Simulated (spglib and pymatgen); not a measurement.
An unreduced description of a crystal follows.

```
TbGaCo4
1.0
   -4.02738     7.36328    -4.52610
   -8.64652    -0.01131    -0.62710
    4.33190     7.50912     0.05914
Co Ga Tb
12 3 3
Direct
  0.23510   0.47318   0.55963
  0.23510   0.14726   0.88555
  0.73510   0.81022   0.90503
  0.73510   0.49266   0.22259
  0.73510   0.12778   0.22259
  0.23510   0.98430   0.55963
  0.73510   0.49266   0.90503
  0.73510   0.81022   0.54015
  0.23510   0.47318   0.04851
  0.23510   0.63614   0.88555
  0.73510   0.12778   0.54015
  0.23510   0.14726   0.39667
  0.23510   0.81022   0.72259
  0.23510   0.81022   0.22259
  0.23510   0.31022   0.22259
  0.73510   0.47689   0.55593
  0.73510   0.81022   0.22259
  0.73510   0.14355   0.88926
```

Problem. What is the symmetry of this crystal? Give space group, standard cell and sites.

Solution. Hexagonal, point group 6/mmm, Pearson symbol hP18; the primitive cell holds 18 atoms. Sites, in one of the equivalent choices of origin:

Space group P6/mmm (No. 191); a = b = 8.669 Å, c = 3.971 Å, α = β = 90.00°, γ = 120.00°

```
atom  site  symmetry       x       y       z
----  ----  --------  ------  ------  ------
Tb      2c      -6m2  0.3333  0.6667  0.0000
Tb      1a     6/mmm  0.0000  0.0000  0.0000
Ga      3g       mmm  0.5000  0.5000  0.5000
Co      6j       m2m  0.0000  0.3176  0.0000
Co      6m       mm2  0.1630  0.3259  0.5000
```

The structure is the DFT-relaxed one (GGA, GGA+U or r2SCAN) of Materials Project entry mp-1208354. (spglib and pymatgen; tolerance 0.01 Å.)
